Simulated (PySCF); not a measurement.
Gas-phase reaction: 3 AlH3.NH3 + 2 C3H3 (propargyl) = 3 Al(CH3)2NH2

Method: PySCF energies plus ideal-gas RRHO corrections (1 bar). † marks an energy on the PBE0/def2-TZVP geometry and frequencies; other levels use their own. MP2 freezes the core. 6-31G* has spherical d functions here. Open shells (unrestricted): C3H3 (propargyl) (multiplicity 2); the rest are closed-shell singlets. B3LYP is the form with VWN-RPA correlation. Adducts (AlH3.NH3) have no counterpoise correction, and HF, PBE, BLYP, B3LYP and PBE0 lack dispersion. Methyl groups turn as free rotors in Al(CH3)2NH2. AlH3.NH3, Al(CH3)2NH2: computed as isolated molecules; such fragments, hydroxides, amides, oligomers or adducts are transient or little studied in the gas. MP2 isn't extrapolated to the basis-set limit; its ΔH°(298 K) is -1012.8 kJ in def2-SVP and -1117.2 kJ in def2-TZVPP. The harmonic model lacks anharmonicity and excited electronic states, which grow with temperature; levels with a mode under 35 cm⁻¹ are left out. Warning, spin contamination: C3H3 (propargyl) (HF/6-31G*, MP2/def2-TZVPP†).

| level | ΔE electronic, kJ | ΔH°(298 K), kJ | ΔS°(298 K), J/K | ΔG°(1800 K), kJ |
|---|---|---|---|---|
| B3LYP/def2-TZVP† | -1019 | -947 | -284 | -400 |
| BLYP/def2-TZVP† | -980 | -908 | -284 | -360 |
| HF/6-31G* | -842 | -760 | -296 | -181 |
| M06-2X/def2-TZVP† | -1146 | -1074 | -284 | -526 |
| MP2/def2-TZVPP† | -1189 | -1117 | -284 | -570 |
| PBE/def2-SVP | -1018 | -949 | -282 | -407 |
| PBE0/def2-QZVP† | -1096 | -1025 | -284 | -477 |
| PBE0/def2-SVP† | -1054 | -982 | -284 | -435 |
ΔH° is lowest at MP2/def2-TZVPP† and highest at HF/6-31G*. No reference value is set beside these.
